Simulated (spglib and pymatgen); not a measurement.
Space group R-3, hexagonal axes (No. 148); a = b = 4.803 Å, c = 13.071 Å, α = β = 90.00°, γ = 120.00°

```
atom  site  symmetry       x       y       z
----  ----  --------  ------  ------  ------
Mg      3b       -3.  0.0000  0.0000  0.5000
Ni      3a       -3.  0.0000  0.0000  0.0000
F      18f         1  0.3725  0.0239  0.2545
```

Q: List all atoms of the conventional cell.

A: 24 atoms, in fractional coordinates:

```json
[
 {"atom": "Mg", "x": "0.0000", "y": "0.0000", "z": "0.5000"},
 {"atom": "Mg", "x": "0.3333", "y": "0.6667", "z": "0.1667"},
 {"atom": "Mg", "x": "0.6667", "y": "0.3333", "z": "0.8333"},
 {"atom": "Ni", "x": "0.0000", "y": "0.0000", "z": "0.0000"},
 {"atom": "Ni", "x": "0.3333", "y": "0.6667", "z": "0.6667"},
 {"atom": "Ni", "x": "0.6667", "y": "0.3333", "z": "0.3333"},
 {"atom": "F", "x": "0.0153", "y": "0.7058", "z": "0.0788"},
 {"atom": "F", "x": "0.0239", "y": "0.6514", "z": "0.7455"},
 {"atom": "F", "x": "0.0392", "y": "0.3572", "z": "0.5878"},
 {"atom": "F", "x": "0.2942", "y": "0.3094", "z": "0.0788"},
 {"atom": "F", "x": "0.3094", "y": "0.0153", "z": "0.9212"},
 {"atom": "F", "x": "0.3181", "y": "0.9608", "z": "0.5878"},
 {"atom": "F", "x": "0.3486", "y": "0.3725", "z": "0.7455"},
 {"atom": "F", "x": "0.3572", "y": "0.3181", "z": "0.4122"},
 {"atom": "F", "x": "0.3725", "y": "0.0239", "z": "0.2545"},
 {"atom": "F", "x": "0.6275", "y": "0.9761", "z": "0.7455"},
 {"atom": "F", "x": "0.6428", "y": "0.6819", "z": "0.5878"},
 {"atom": "F", "x": "0.6514", "y": "0.6275", "z": "0.2545"},
 {"atom": "F", "x": "0.6819", "y": "0.0392", "z": "0.4122"},
 {"atom": "F", "x": "0.6906", "y": "0.9847", "z": "0.0788"},
 {"atom": "F", "x": "0.7058", "y": "0.6906", "z": "0.9212"},
 {"atom": "F", "x": "0.9608", "y": "0.6428", "z": "0.4122"},
 {"atom": "F", "x": "0.9761", "y": "0.3486", "z": "0.2545"},
 {"atom": "F", "x": "0.9847", "y": "0.2942", "z": "0.9212"}
]
```

The structure is the DFT-relaxed one (GGA, GGA+U or r2SCAN) of Materials Project entry mp-1409292. (spglib and pymatgen; tolerance 0.01 Å.)
